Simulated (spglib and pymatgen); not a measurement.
Tl₃CO₃F: a form to analyse

```
CELL_PARAMETERS angstrom
      7.62867     0.00000     0.00000
      0.00000     6.24973     0.00000
     -3.81014     0.00000     6.62820
ATOMIC_POSITIONS crystal
  Tl 0.33432 0.25000 0.58307
  Tl 0.66568 0.75000 0.41693
  Tl 0.08454 0.75000 0.24928
  Tl 0.91546 0.25000 0.75072
  Tl 0.74664 0.25000 0.16641
  Tl 0.25336 0.75000 0.83359
  C  0.32878 0.25000 0.16690
  C  0.67122 0.75000 0.83310
  O  0.30628 0.25000 0.98617
  O  0.69372 0.75000 0.01383
  O  0.17029 0.25000 0.18986
  O  0.82971 0.75000 0.81014
  O  0.50969 0.25000 0.32484
  O  0.49031 0.75000 0.67516
  F  0.00000 0.00000 0.50000
  F  0.00000 0.50000 0.50000
```

Problem. Give it as an XYZ file.

Solution. 
```xyz
16
Lattice="7.6287 0.0000 0.0000 0.0000 6.2497 0.0000 -3.8101 0.0000 6.6282" Properties=species:S:1:pos:R:3 pbc="T T T"
Tl     0.3288     1.5624     3.8647
Tl     3.4897     4.6873     2.7635
Tl    -0.3049     4.6873     1.6523
Tl     4.1234     1.5624     4.9759
Tl     5.0618     1.5624     1.1030
Tl    -1.2433     4.6873     5.5252
C      1.8722     1.5624     1.1062
C      1.9463     4.6873     5.5220
O     -1.4209     1.5624     6.5365
O      5.2395     4.6873     0.0917
O      0.5757     1.5624     1.2584
O      3.2428     4.6873     5.3698
O      2.6506     1.5624     2.1531
O      1.1680     4.6873     4.4751
F     -1.9051     0.0000     3.3141
F     -1.9051     3.1249     3.3141
```

Coordinates from mp-555013 of the Materials Project (computed, not measured). Worked out with spglib and pymatgen to 0.01 Å.
